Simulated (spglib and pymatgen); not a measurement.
**SmTl(PSe₃)₂ structure problem**

```xyz
20
Lattice="6.9120 0.0000 0.0000 0.0000 7.7559 0.0000 -0.1808 0.0000 10.3535" Properties=species:S:1:pos:R:3 pbc="T T T"
Sm     4.8409     3.8609     5.2016
Sm     1.8903     7.7389     5.1519
Tl     1.1177     1.6792    10.2862
Tl     5.6134     5.5571     0.0673
P      4.6381     1.7389     8.2642
P      2.0931     5.6168     2.0893
P      5.4873     0.0527     7.0104
P      1.2438     3.9307     3.3431
Se     6.1024     3.3451     7.9670
Se     0.6288     7.2231     2.3865
Se     6.2563     3.1877     2.5169
Se     0.4748     7.0657     7.8366
Se     4.3561     1.0277    10.2821
Se     2.3751     4.9056     0.0714
Se     2.8640     2.3733     7.0217
Se     3.8671     6.2513     3.3318
Se     5.8818     0.9819     5.0059
Se     0.8494     4.8599     5.3476
Se     3.8628     6.2753     6.9845
Se     2.8684     2.3974     3.3690
```

**Question.** What is the symmetry of this crystal? Give space group, standard cell and sites.

**Answer.** Monoclinic, point group 2, Pearson symbol mP20; the primitive cell holds 20 atoms. Sites, in one of the equivalent choices of origin:

Space group P2₁ (No. 4); a = 6.9120 Å, b = 7.7559 Å, c = 10.3551 Å, α = 90.00°, β = 91.00°, γ = 90.00°

```json
[
 {"atom": "Sm", "site": "2a", "symmetry": "1", "x": "0.7135", "y": "0.4978", "z": "0.5024"},
 {"atom": "Tl", "site": "2a", "symmetry": "1", "x": "0.1877", "y": "0.2165", "z": "0.9935"},
 {"atom": "P", "site": "2a", "symmetry": "1", "x": "0.3081", "y": "0.7242", "z": "0.2018"},
 {"atom": "P", "site": "2a", "symmetry": "1", "x": "0.1884", "y": "0.5068", "z": "0.3229"},
 {"atom": "Se", "site": "2a", "symmetry": "1", "x": "0.0970", "y": "0.9313", "z": "0.2305"},
 {"atom": "Se", "site": "2a", "symmetry": "1", "x": "0.9115", "y": "0.4110", "z": "0.2431"},
 {"atom": "Se", "site": "2a", "symmetry": "1", "x": "0.3438", "y": "0.6325", "z": "0.0069"},
 {"atom": "Se", "site": "2a", "symmetry": "1", "x": "0.4321", "y": "0.3060", "z": "0.6782"},
 {"atom": "Se", "site": "2a", "symmetry": "1", "x": "0.1364", "y": "0.6266", "z": "0.5165"},
 {"atom": "Se", "site": "2a", "symmetry": "1", "x": "0.4235", "y": "0.3091", "z": "0.3254"}
]
```

The structure is the DFT-relaxed one (GGA, GGA+U or r2SCAN) of Materials Project entry mp-1105449. By spglib and pymatgen, symprec 0.01 Å.
